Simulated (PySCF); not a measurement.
Gas-phase reaction: 3 Se(CH3)2 → 3 H2Se + 2 C3H6 (propylene)

Computed with PySCF and rigid-rotor harmonic-oscillator thermochemistry at 1 bar. † marks an energy on the PBE0/def2-TZVP geometry and frequencies; other levels use their own. 6-31G* has spherical d functions here. All species are closed-shell singlets. B3LYP is the form with VWN-RPA correlation. Se: all electrons, no relativistic terms. The harmonic model lacks anharmonicity and excited electronic states, which grow with temperature; levels with a mode under 35 cm⁻¹ are left out. Internal rotation in Se(CH3)2, C3H6 (propylene) is treated as a harmonic vibration of one conformer, which makes the entropy rough.

```json
[
 {"level": "B3LYP/6-31G*", "ΔE electronic, kJ": "185", "ΔH°(298 K), kJ": "129", "ΔS°(298 K), J/K": "284", "ΔG°(2000 K), kJ": "-415"},
 {"level": "B3LYP/def2-TZVP†", "ΔE electronic, kJ": "139", "ΔH°(298 K), kJ": "87", "ΔS°(298 K), J/K": "287", "ΔG°(2000 K), kJ": "-461"},
 {"level": "BLYP/def2-TZVP†", "ΔE electronic, kJ": "122", "ΔH°(298 K), kJ": "69", "ΔS°(298 K), J/K": "287", "ΔG°(2000 K), kJ": "-478"},
 {"level": "HF/6-31G*", "ΔE electronic, kJ": "148", "ΔH°(298 K), kJ": "90", "ΔS°(298 K), J/K": "292", "ΔG°(2000 K), kJ": "-472"},
 {"level": "HF/def2-TZVP†", "ΔE electronic, kJ": "114", "ΔH°(298 K), kJ": "62", "ΔS°(298 K), J/K": "287", "ΔG°(2000 K), kJ": "-485"},
 {"level": "M06-2X/def2-TZVP†", "ΔE electronic, kJ": "197", "ΔH°(298 K), kJ": "145", "ΔS°(298 K), J/K": "287", "ΔG°(2000 K), kJ": "-402"},
 {"level": "PBE0/def2-QZVP†", "ΔE electronic, kJ": "188", "ΔH°(298 K), kJ": "135", "ΔS°(298 K), J/K": "287", "ΔG°(2000 K), kJ": "-412"}
]
```
ΔH° is lowest at HF/def2-TZVP† and highest at M06-2X/def2-TZVP†. No reference value is set beside these.
